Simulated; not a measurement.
A user runs the unnamed code on La₂Os (P1, 6 atoms in the cell) and asks whether the run is sound. The aim is a self-consistent single point with DFT, PBEsol, plane waves, default PAW files made with PBE.

Cell that was meant: a = 7.1511 Å, b = 7.1511 Å, c = 7.1511 Å, α = 60.00°, β = 60.00°, γ = 60.00°.

Part of the input:

Input for the unnamed code:
```yaml
    - { symbol: La, position: [0.09723100, 0.13240300, 0.65137300] }
    - { symbol: Os, position: [0.74907100, 0.73680300, 0.75515000] }
    - { symbol: Os, position: [0.50599700, 0.51296200, 0.47926900] }
basis:
  ecutwfc: 65.0
kpoints:
  mp_grid:
    grid: [4, 4, 4]
```

Output (repeated stretches shortened):

```
   [... lines left out ...]
PAW frozen core: Os, regenerated for the run's functional, and the local potential with it
Initial density: superposition of atomic densities (neutral atoms: chi_scale 0, normalization atom), corrected by the library's trained network
Initial wavefunctions: pseudopotential atomic-orbital guess
Eigensolver: davidson
Functional: x = pbesol(κ = 0.804, μ = 0.12345679012345678), c = pbesol(β = 0.046)
SCF iter   1: F=—  HF=-46695.932594 eV  |F-HF|=—  |Δ(HF+E_count)|=         —  Δρ=4.00e-1  dr2=7.08e2  ethr=1.77e-3  ⟨swp⟩=7.9  Hψ=7642  notcnv=0
all-band conjugate gradients solve this SCF's bands
preconditioner: auto → Kerker (q_TF=auto, 2.225 Å⁻¹)
SCF iter   2: F=—  HF=-46479.844945 eV  |F-HF|=—  |Δ(HF+E_count)|=    2.16e2  S|Δr|=    0.00e0  Δρ=2.59e-1  dr2=2.52e2  ethr=1.77e-3  ⟨swp⟩=5.9  Hψ=7023  notcnv=0  defer=49
   [... lines left out ...]
SCF iter  14: F=—  HF=-46342.318705 eV  |F-HF|=—  |Δ(HF+E_count)|=   2.88e-7  S|Δr|=    0.00e0  Δρ=3.35e-5  dr2=5.77e-6  ethr=1.04e-8  ⟨swp⟩=1.1  Hψ=1688  notcnv=0  defer=27
SCF iter  15: F=—  HF=-46342.318705 eV  |F-HF|=—  |Δ(HF+E_count)|=   4.34e-7  S|Δr|=    0.00e0  Δρ=1.32e-5  dr2=9.50e-7  ethr=7.59e-9  ⟨swp⟩=1.1  Hψ=1637  notcnv=0  defer=27
SCF iter  16: F=-46342.318705 eV  HF=-46342.318705 eV  |F-HF|=2.17e-8  |Δ(HF+E_count)|=   3.32e-9  S|Δr|=    0.00e0  Δρ=2.82e-6  dr2=5.27e-8  ethr=1.32e-10  ⟨swp⟩=12.2  Hψ=8459  notcnv=0
SCF 1 converged in 16 iterations: F = -46342.318705 eV  dr2 = 5.27e-8
Stability not checked (fill_not_monotonic)
Free energy (F): -46342.318705 eV
Internal energy: -46342.330546 eV  (E = F + TS)
E sigma→0 (E₀):  -46342.322652 eV
Entropy (-TS):   0.011841 eV (1.973 meV/atom)
Fermi energy:    9.359316 eV
--- Forces (eV/Å), atoms counted from 1 ---
  atom   1  La     1.80444407     2.81177809     2.31810286
  atom   2  La     3.03955713    -1.22650218    -2.17234420
  atom   3  La    -0.48794769     1.50513463    -1.60738617
   [... lines left out ...]
  atom   6  Os    -1.70047971    -0.64170381     0.43765172
--- Stress (GPa, compression-positive) ---
      -40.878863      -0.364407       0.014118
       -0.364407     -40.522191       0.116512
        0.014118       0.116512     -40.436540
  P = ⅓ Tr σ = -40.6125 GPa (-406.125 kbar)
  The stress holds the Pulay correction. Without it, at fixed plane waves, as pw.x and ABINIT print it: P = -605.1312 GPa
```

Question: Is anything amiss in this input, and did it matter?

Answer: The run is not sound. The fault is a basis or grid far too coarse for these potentials. The error of an incomplete plane-wave basis or grid does not cancel at such settings. To fix it, restore the cutoff that the potentials need and check convergence. The run converged in 16 iterations without an error; against the sound input the free energy rises by 132 eV/atom, the pressure goes from -11.60 to -40.61 GPa and the largest force goes from 0.711 to 4.066 eV/Å. At a fixed set of plane waves, without the program's Pulay estimate, the pressure is -605.13 GPa against -11.61 GPa.

The sound input it was made from differs as follows (other fixes are possible):
```diff
-basis:
-  ecutwfc: 65.0
```

With that input, the run converged in 9 iterations: free energy E − TS (on the zero of these files) -47132.3742 eV; Fermi level (on the code's own zero) 7.66 eV; pressure -11.60 GPa; largest force (vector length) 0.711 eV/Å (DFT, PBEsol, plane waves, default PAW files made with PBE).

On the sound input: the starting cell was generated: these elements placed on a structure prototype, without a prior relaxation; it need not be a known phase or ordering of this composition. Its atoms were displaced at random. Spin polarisation is off. With a pressure of about -12 GPa the cell is away from its equilibrium volume at this level. The unnamed code's pressure includes its estimate of the finite-basis (Pulay) stress.
